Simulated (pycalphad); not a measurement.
All values are pycalphad results on the COST 507 light-alloy database (1999) (1 atm), not direct measurements. These are 1990s assessments: newer ones move some temperatures and phases. Amounts are mole fractions of atoms. Diffusion is slow at the low end, where real alloys seldom reach equilibrium.

Problem. Give the equilibrium state of Al-80.8Ta (at.%) at 725 K.

Solution. SIGMA, fraction 0.715, with 73.3 Ta at.%; BCC_A2, fraction 0.285, with 99.59 Ta at.%.

Problem. Give the equilibrium state of Al-80.8Ta (at.%) at 2525 K.

Solution. 
```
T = 2525.00 K, P = 101325 Pa, N = 1 mol of atoms
G = -197849 J/mol, H = 66574 J/mol, S = 104.72 J/(mol K)  (SER reference)
chemical potentials (J/mol): Al -223621, Ta -191725
phase             fraction      x(Al)      x(Ta)
LIQUID              0.5338     0.3026     0.6974
BCC_A2              0.4662     0.0654     0.9346
```

Database names, with the compositions (at.%) that they take in these runs: SIGMA: Ta 72 Al 27. BCC_A2 is bcc.
